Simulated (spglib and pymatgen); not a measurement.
Space group I4mm (No. 107); a = 4.465 Å, b = 4.465 Å, c = 10.107 Å, α = 90.00°, β = 90.00°, γ = 90.00°

```
atom  site  symmetry       x       y       z
----  ----  --------  ------  ------  ------
Eu      2a       4mm  0.0000  0.0000  0.0008
Ge      4b      2mm.  0.0000  0.5000  0.2586
Ge      2a       4mm  0.0000  0.0000  0.4059
Pd      2a       4mm  0.0000  0.0000  0.6491
```

**Question.** Describe the stacking of atomic layers parallel to (001) and the surface mesh of an ideal cut.

**Answer.** Surface mesh 4.465 Å × 4.465 Å, angle 90.0°, area 19.93 Å². The stacking repeats (up to a lateral shift) every 5.054 Å. Layers (atoms within 0.1 Å grouped), per mesh:

```tsv
layer	height (Å)	atoms	gap to next (Å)
1	0.00	Pd	1.11
2	1.11	Ge2	1.49
3	2.60	Ge	0.96
4	3.55	Eu	1.50
```

Coordinates from mp-1068422 of the Materials Project (computed, not measured). Worked out with spglib and pymatgen to 0.01 Å.
